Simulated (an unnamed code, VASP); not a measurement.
## NaI: VASP beside the unnamed code

Aim: how closely do two programs agree when they are given the same cell, functional and k mesh?

Program: the unnamed code. Level of theory: plane waves, with VASP 6.6.1 beside it; relaxation of cell and atoms at PBE and relaxation of cell and atoms at r2SCAN. Results are calculated unless marked as measured.

### Step 1. The structure

Symmetry: Fm-3m, No. 225, cubic system. The conventional cell has a = 6.537 Å, b = 6.537 Å, c = 6.537 Å, α = 90.00°, β = 90.00°, γ = 90.00°. Nearest to I lie 6 Na at 3.27 Å. Nearest to Na lie 6 I at 3.27 Å. Farther neighbours and most contacts between anions are not listed.

### Step 2. VASP: relaxation of cell and atoms, PBE

The relaxed volume is the usual yardstick between codes: its relative difference is about their pressure difference at one cell divided by the bulk modulus.

Lines of VASP's logs that name or quote its potential files are left out.

Contents of INCAR:

```
SYSTEM = NaI
PREC = Accurate
ENCUT = 450
EDIFF = 1E-06
NELM = 100
ISMEAR = 0
SIGMA = 0.03
LREAL = .FALSE.
ALGO = Normal
GGA = PE
NBANDS = 13
LORBIT = 11
LWAVE = .FALSE.
LCHARG = .FALSE.
KPAR = 4
IBRION = 2
NSW = 50
ISIF = 3
EDIFFG = -0.006
```

Contents of POSCAR:

```
NaI
1.0
    0.0000000000      3.2684456484      3.2684456484
    3.2684456484      0.0000000000      3.2684456484
    3.2684456484      3.2684456484      0.0000000000
I Na
1 1
Direct
    0.5000000000      0.5000000000      0.5000000000
    0.0000000000      0.0000000000      0.0000000000
```

Contents of KPOINTS:

```
Automatic mesh
0
Gamma
6 6 6
0 0 0
```

PAW data sets: I and Na_pv (PBE family, release 64).

The run is started by

```bash
> mpirun -np 4 vasp_std
```

Numbers of over 12 decimals in the logs are rounded to 6 here.

Log:

```text
[banner, memory and clock lines left out]
running    4 mpi-ranks, on    1 nodes
 distrk:  each k-point on    1 cores,    4 groups
 distr:  one band on    1 cores,    1 groups

 POSCAR found type information on POSCAR I Na
 POSCAR found :  2 types and       2 ions
 LDA part: xc-table for (Slater+PW92), standard interpolation
 POSCAR, INCAR and KPOINTS ok, starting setup
 FFT: planning ... GRIDC
 FFT: planning ... GRID_SOFT
 FFT: planning ... GRID
 WAVECAR not read
 entering main loop
       N       E                     dE             d eps       ncg     rms          rms(c)
DAV:   1     0.764019809036E+02    0.76402E+02   -0.61364E+03   416   0.836E+02
DAV:   2     0.845715822273E+00   -0.75556E+02   -0.69529E+02   434   0.204E+02
DAV:   3    -0.530721148949E+01   -0.61529E+01   -0.61161E+01   536   0.595E+01
DAV:   4    -0.545451011687E+01   -0.14730E+00   -0.14726E+00   464   0.995E+00
DAV:   5    -0.545937257149E+01   -0.48625E-02   -0.48624E-02   536   0.182E+00    0.161E+00
DAV:   6    -0.539434636481E+01    0.65026E-01   -0.80606E-02   491   0.171E+00    0.108E+00
DAV:   7    -0.538497879579E+01    0.93676E-02   -0.70925E-02   501   0.142E+00    0.608E-01
DAV:   8    -0.538718918225E+01   -0.22104E-02   -0.56471E-03   446   0.623E-01    0.172E-01
DAV:   9    -0.538715250445E+01    0.36678E-04   -0.19125E-04   491   0.126E-01    0.449E-02
DAV:  10    -0.538716880910E+01   -0.16305E-04   -0.40297E-05   491   0.657E-02    0.948E-03
DAV:  11    -0.538716981403E+01   -0.10049E-05   -0.43478E-06   486   0.214E-02    0.199E-03
DAV:  12    -0.538717023165E+01   -0.41761E-06   -0.56630E-07   413   0.525E-03
   1 F= -.53871702E+01 E0= -.53871702E+01  d E =-.538717E+01
[... from here on, the cycles between the ionic steps are left out ...]
   2 F= -.53872687E+01 E0= -.53872687E+01  d E =-.984548E-04
   3 F= -.53872539E+01 E0= -.53872539E+01  d E =-.836410E-04
   4 F= -.53872590E+01 E0= -.53872590E+01  d E =-.888143E-04
   5 F= -.53872621E+01 E0= -.53872621E+01  d E =-.918797E-04
   6 F= -.53872638E+01 E0= -.53872638E+01  d E =-.935369E-04
   7 F= -.53872851E+01 E0= -.53872851E+01  d E =-.213468E-04
   8 F= -.53872833E+01 E0= -.53872833E+01  d E =-.194908E-04
   9 F= -.53872842E+01 E0= -.53872842E+01  d E =-.204077E-04
  10 F= -.53872848E+01 E0= -.53872848E+01  d E =-.210213E-04
 curvature:  -0.00 expect dE=-0.765E-07 dE for cont linesearch -0.765E-07
 ZBRENT: accuracy reached
 trial: gam=-0.24181 g(F)=  0.617E-60 g(S)=  0.178E-04 ort = 0.190E-04 (trialstep = 0.991E+00)
 search vector abs. value=  0.977E-05
 bond charge predicted
       N       E                     dE             d eps       ncg     rms          rms(c)
DAV:   1    -0.538734566195E+01   -0.60696E-04   -0.11047E-03   491   0.431E-01    0.432E-02
DAV:   2    -0.538730265154E+01    0.43010E-04   -0.47876E-05   486   0.740E-02    0.210E-02
DAV:   3    -0.538729356685E+01    0.90847E-05   -0.26757E-05   496   0.486E-02    0.979E-03
DAV:   4    -0.538729375614E+01   -0.18928E-06   -0.35415E-07   208   0.568E-03
  11 F= -.53872938E+01 E0= -.53872938E+01  d E =-.896627E-05
 trial-energy change:   -0.000009  1 .order   -0.000002   -0.000013    0.000008
 step:   0.8425(harm=  0.6103)  dis= 0.00000  next Energy=    -5.387294 (dE=-0.955E-05)
 reached required accuracy - stopping structural energy minimisation
```

Hardware: 4 MPI ranks of Intel Xeon Platinum 8259CL at 2.50GHz (Skylake/Cascade Lake), shared host.

From OUTCAR (step 2):

```text
ion  position               nearest neighbor table
   1  0.500  0.500  0.500-
   2  0.000  0.000  0.000-

  LATTYP: Found a face centered cubic cell.
 ALAT       =     6.5368912968

 Subroutine GETGRP returns: Found 48 space group operations
 (whereof 48 operations were pure point group operations)

The static configuration has the point symmetry O_h .

 Found     16 irreducible k-points:

   k-points           NKPTS =     16   k-points in BZ     NKDIM =     16   number of bands    NBANDS=     13

   dimension x,y,z NGX =    32 NGY =   32 NGZ =   32
   dimension x,y,z NGXF=    64 NGYF=   64 NGZF=   64

   ENCUT  =  450.0 eV  33.07 Ry    5.75 a.u.   8.00  8.00  8.00*2*pi/ulx,y,z

   NELECT =      14.0000    total number of electrons

 k-points in reciprocal lattice and weights: Automatic mesh
   0.00000000  0.00000000  0.00000000       0.005
   0.16666667  0.00000000  0.00000000       0.037
   0.33333333  0.00000000  0.00000000       0.037
   0.50000000  0.00000000  0.00000000       0.019
   0.16666667  0.16666667  0.00000000       0.028
   0.33333333  0.16666667  0.00000000       0.111
   0.50000000  0.16666667  0.00000000       0.111
  -0.33333333  0.16666667  0.00000000       0.111
  -0.16666667  0.16666667  0.00000000       0.056
[...]
-0.33333333  0.33333333  0.16666667       0.111
  -0.33333333  0.50000000  0.16666667       0.056

 average (electrostatic) potential at core
       1 -93.3980       2 -47.6433

 E-fermi :   0.8666

 k-point     1 :       0.0000    0.0000    0.0000
  band No.  band energies     occupation
    ...
      3     -21.8300      2.00000
      4     -10.3176      2.00000
      5       0.6383      2.00000
      6       0.6383      2.00000
      7       0.6383      2.00000
      8       4.2149      0.00000
      9       8.5667      0.00000
     10       8.5667      0.00000
     11       8.5667      0.00000
     12      10.3449      0.00000
    ...

 k-point     2 :       0.1667    0.0000    0.0000
  band No.  band energies     occupation
    ...
      3     -21.8302      2.00000
      4     -10.2488      2.00000
      5      -0.0655      2.00000
      6       0.5673      2.00000
      7       0.5673      2.00000
      8       5.0123      0.00000
      9       8.0752      0.00000
     10       8.7442      0.00000
     11       8.7443      0.00000
     12       9.8365      0.00000
    ...

 k-point     3 :       0.3333    0.0000    0.0000
  band No.  band energies     occupation
    ...
      3     -21.8303      2.00000
      4     -10.1035      2.00000
      5      -1.0543      2.00000
      6       0.4343      2.00000
      7       0.4343      2.00000
      8       5.7093      0.00000
      9       8.3152      0.00000
     10       8.3152      0.00000
     11       8.5148      0.00000
     12      10.7112      0.00000
    ...

  Total        0.0097722      0.0097722      0.0097722      0.0000000      0.0000000     -0.0000000
  in kB        0.2253276      0.2253276      0.2253276      0.0000000      0.0000000     -0.0000000
  external PRESSURE =       0.2253276 kB  Pullay stress =       0.0000000 kB

  energy-cutoff  :      450.00
  volume of cell :       69.48
      direct lattice vectors                 reciprocal lattice vectors
    -0.000000000  3.263023494  3.263023494    -0.153232118  0.153232118  0.153232118
     3.263023494  0.000000000  3.263023494     0.153232118 -0.153232118  0.153232118
     3.263023494  3.263023494  0.000000000     0.153232118  0.153232118 -0.153232118

 POSITION                                       TOTAL-FORCE (eV/Angst)
 -----------------------------------------------------------------------------------
      3.26302      3.26302      3.26302        -0.000000      0.000000     -0.000000
      6.52605      3.26302      3.26302         0.000000     -0.000000      0.000000
 -----------------------------------------------------------------------------------
    total drift:                                0.000000     -0.000000      0.000000

  FREE ENERGIE OF THE ION-ELECTRON SYSTEM (eV)
  ---------------------------------------------------
  free  energy   TOTEN  =        -5.3872937561 eV

  energy  without entropy=       -5.3872937561  energy(sigma->0) =       -5.38729376

 reached required accuracy - stopping structural energy minimisation

 total charge
# of ion       s       p       d       tot
------------------------------------------
    1        1.494   2.850   0.002   4.346
    2        0.041   5.970   0.000   6.011
--------------------------------------------------
tot          1.534   8.820   0.002  10.357

[... 3 further parts left out ...]
```

### Step 3. The unnamed code: relaxation of cell and atoms, PBE

The unnamed code runs on its default PAW (the set named soft_2) files.

The same cell, functional, mesh and smearing now go to the unnamed code, which takes its cutoff from its data sets.

Contents of input.yaml:

```yaml
crystal:
  lattice:
    - [0.0, 3.2684456484, 3.2684456484]
    - [3.2684456484, 0.0, 3.2684456484]
    - [3.2684456484, 3.2684456484, 0.0]
  atoms:
    - { symbol: I, position: [0.5, 0.5, 0.5] }
    - { symbol: Na, position: [0.0, 0.0, 0.0] }
hamiltonian:
  xc: pbe
  pseudopotentials: { kind: paw }
kpoints:
  mp_grid: { grid: [6, 6, 6] }
scf:
  occupations: { method: gaussian, width: 0.03 }
relax:
  f_tol: 0.01
  max_steps: 60
  cell: { stress_tol: 0.05 }
output:
  forces: true
  stress: true
```

The run is started by

```bash
> dft run input.yaml --threads 4 --pin off --max-ram 9216MiB --backend cpu --events-out ev --progress --plain --runs-dir out
```

Log:

```text
Engine: dft, aarch64-unknown-linux-gnu
Pseudopotentials: kind: paw
Pseudopotential: I, paw, valence charge 17, recommended cutoff 420 eV (normal), I.paw
Pseudopotential: Na, paw, valence charge 9, recommended cutoff 420 eV (normal), Na.paw
Functional definition: PBE
  parameter kappa = 0.804
  parameter beta = 0.066725
  exchange = pbe_x(kappa = kappa, mu = beta*pi^2/3)
  correlation = pbe_c(beta = beta)
Crystal: 2 atoms, lattice volume = 69.832 Å³
Basis set: ecut = 420 eV, 1363 PW (Γ), exchange–correlation on 64×64×64 points (8 copies of the dense FFT grid, shifted against one another)
Bands: 17, of which v1, the nominal top of the filled ones, is band 13 counted from 1 (12 counted from 0)
Symmetry: 48 space group operations
Space group: Fm-3m (ITA 225), of the structure as read, at distance tolerance 4.1e-5 Å
k-points: 16 of 216
Non-local potential: I, projectors of the file, l = 0: 2, l = 1: 2, l = 2: 2, l = 3: 2
Non-local potential: Na, projectors of the file, l = 0: 3, l = 1: 2, l = 2: 1
PAW form: soft (Blöchl's): semilocal exchange-correlation on the pseudo side does not see the compensation charge
PAW one-centre angular grid: I, 590 points (default); XC on 64 Gauss nodes
PAW one-centre angular grid: Na, 110 points (default); XC on 64 Gauss nodes
Initial density: superposition of atomic densities (neutral atoms: chi_scale 0, normalization atom), corrected by the library's trained network
Initial wavefunctions: pseudopotential atomic-orbital guess
Functional: x = pbe(κ = 0.804, μ = 0.219515), c = pbe(β = 0.066725)
SCF iter   1: F=—  HF=-9001.884930 eV  |F-HF|=—  |Δ(HF+E_count)|=         —  Δρ=5.12e-4  dr2=3.92e-4  ethr=1.77e-3  ⟨swp⟩=6.2  Hψ=1471  notcnv=0
preconditioner: auto → none  [insulator: Δε(μ)=3.565 eV  Ē_g=10.486 eV  σ=0.030 eV  W_gap=1.00  n_scr=14 (ndim 8)  ℏωp=12.6 eV  f_vac=0.082  D(μ)=0.00/eV (n_scr^D=0)  ε∞_Penn≈2.4]
SCF iter   2: F=—  HF=-9001.885129 eV  |F-HF|=—  |Δ(HF+E_count)|=   1.99e-4  Δρ=7.64e-4  dr2=9.74e-4  ethr=1.51e-6  ⟨swp⟩=3.2  Hψ=731  notcnv=0
SCF iter   3: F=—  HF=-9001.884895 eV  |F-HF|=—  |Δ(HF+E_count)|=   2.34e-4  Δρ=4.61e-4  dr2=3.54e-4  ethr=1.51e-6  ⟨swp⟩=2.1  Hψ=339  notcnv=0
SCF iter   4: F=—  HF=-9001.884806 eV  |F-HF|=—  |Δ(HF+E_count)|=   8.86e-5  Δρ=1.56e-4  dr2=3.83e-5  ethr=1.36e-6  ⟨swp⟩=2.0  Hψ=336  notcnv=0
SCF iter   5: F=—  HF=-9001.884825 eV  |F-HF|=—  |Δ(HF+E_count)|=   1.89e-5  Δρ=2.21e-5  dr2=7.31e-7  ethr=1.47e-7  ⟨swp⟩=2.6  Hψ=446  notcnv=0
SCF iter   6: F=—  HF=-9001.884825 eV  |F-HF|=—  |Δ(HF+E_count)|=   2.61e-7  Δρ=1.04e-5  dr2=1.52e-7  ethr=2.81e-9  ⟨swp⟩=2.7  Hψ=478  notcnv=0
SCF iter   7: F=-9001.884825 eV  HF=-9001.884825 eV  |F-HF|=4.67e-8  |Δ(HF+E_count)|=   3.89e-8  Δρ=6.05e-6  dr2=6.00e-8  ethr=3.85e-10  ⟨swp⟩=4.0  Hψ=864  notcnv=0
SCF 1 converged in 7 iterations: F = -9001.884825 eV  dr2 = 6.00e-8
  greatest PAW one-centre occupation: 0.999 electrons in one spin orbital (limit 2), on the Na atom at site 1 (counted from 0), in its partial waves of l = 0
relax step   1: F+E_penalty+E_count = -9001.88482493 eV  Δ(F+E_penalty+E_count) = +0.000e0 eV  max|allowed force component| = 3.167e-29 eV/Å  Δτ_max = 0.0000 Å  P = -0.052 GPa  Ω = 69.832 Å³  (7 SCF iters, dr2 threshold 1.00e-7 eV, accepted)
[...]
relax step   2: F+E_penalty+E_count = -9001.88486000 eV  Δ(F+E_penalty+E_count) = -3.507e-5 eV  max|allowed force component| = 5.220e-29 eV/Å  Δτ_max = 0.0000 Å  P = -0.029 GPa  Ω = 69.721 Å³  energy of the carried Pulay correction = +7.119e-6 eV  (4 SCF iters, dr2 threshold 6.86e-9 eV, accepted)
[...]
relax step   3: F+E_penalty+E_count = -9001.88485071 eV  Δ(F+E_penalty+E_count) = +9.284e-6 eV  max|allowed force component| = 7.093e-29 eV/Å  Δτ_max = 0.0000 Å  P = -0.028 GPa  Ω = 69.721 Å³  stress off target by 2.85e-2 GPa  SCF on the basis re-selected at this cell (its energy is not comparable with the rows above)  (7 SCF iters)
basis re-selected at this cell: Δ(F+E_penalty+E_count) = +9.284e-6 eV, ΔP = +0.000 GPa vs the last step (what re-selecting the basis moved, of the pressure what is left beyond the Pulay correction that the steps carried, after the strain that the cell walked since its last selection, with what the two solves' SCF thresholds leave and, on support functions, any second-order correction that the steps lacked; it is no m [...]
SCF converged after 7 iterations
Free energy (F): -9001.884851 eV
Harris-Foulkes:  -9001.884851 eV  (|F-HF|=3.64e-12)
Internal energy: -9001.884851 eV  (E = F + TS)
E sigma→0 (E₀):  -9001.884851 eV
Fermi energy:    4.567355 eV
--- Per-component energies (eV) ---
  E_band       = -620.575062
  E_kinetic    = 309.570944
  E_local      = -3385.794482  (includes V_loc(G=0)·N_el)
  E_nonlocal   = 24.914602
  E_hartree    = 1533.836537
  E_xc         = -167.182713
  E_vxc        = -178.876143  (∫ρ·V_xc dr)
  E_paw        = -5080.335538  (= ΣΔE_a)
  E_vpaw       = -458.062881  (= ΣTr[D̂ρ^β])
  E_aug_tail   = -0.000044  (compensation charges beyond the density's cutoff)
  E_ewald      = -2236.894156
  E_smearing   = -0.000000  (= −TS)
  E_closure    = 0.000000  (closes the sum)
  Σ components = -9001.884851   (vs F -9001.884851, Δ=0.00e0)
--- Forces (eV/Å), atoms counted from 1 ---
  atom   1  I     -0.00000000     0.00000000     0.00000000
  atom   2  Na     0.00000000     0.00000000     0.00000000
  max |Σ_I F_I| component: 1.44e-28 eV/Å
--- Stress (GPa, compression-positive) ---
       -0.028489       0.000000      -0.000000
       -0.000000      -0.028489      -0.000000
       -0.000000       0.000000      -0.028489
  P = ⅓ Tr σ = -0.0285 GPa (-0.285 kbar)
--- Relaxed structure (2 steps of the walk, 2 accepted, 1 SCFs on fresh bases) ---
  F+E_penalty+E_count = -9001.88485071 eV   max|allowed force component| = 7.093e-29 eV/Å   (the final SCF, on the basis selected at the relaxed cell)
  cell:  # Å, volume = 69.7213 Å³
    - [0, 3.266720, 3.266720]
    - [3.266720, 0, 3.266720]
    - [3.266720, 3.266720, 0]
  atoms:
    - { symbol: I, position: [0.500000, 0.500000, 0.500000] }
    - { symbol: Na, position: [0, 0, 0] }
```

Run time: 0.99 s. Hardware: 4 threads of Arm Neoverse V2, shared host; peak memory 0.33 GiB; 3.1 s of CPU time.

### Step 4. Comparison

Known differences besides the PAW data sets themselves: both relaxations stop at a tolerance, which leaves soft axes loose, and VASP keeps its plane-wave basis; the data sets hold 26 valence electrons in the unnamed code (default PAW (the set named soft_2) files) and 14 in VASP; the cutoff is 420 eV in the unnamed code and 450 eV in VASP; VASP leaves aspherical gradient terms in its spheres out (LASPH is not set), the unnamed code keeps them; the unnamed code adds a Pulay correction to the stress that steers its cell, VASP none. Total energies have different zeros and are not compared.

Both answers:

```
                                         quantity  unnamed  VASP  difference
                                      volume (Å³)   69.72  69.48     +0.34 %
edge a after relaxation, in the typed setting (Å)   4.620  4.615     +0.11 %
```

The walks stopped with -0.03 GPa left in the unnamed code and 0.02 GPa in VASP; each walk ends within a tolerance, so the volume difference is uncertain by about these residues over the bulk modulus, most in soft cells.

(Continued in part 2 of 2.)

[Lines on the potential files, build, host, timing and source positions are cut from VASP's logs without a mark.]

[Logs are printed without paths, hosts, clocks, repeated set-up lines and the standing remarks that a program may print on its own settings, such as how far it seeks lower states.]

[Hosts, paths, dates, database ids (printed as entryN), source tags and the programs' standing remarks are cut or masked in the printed files.]
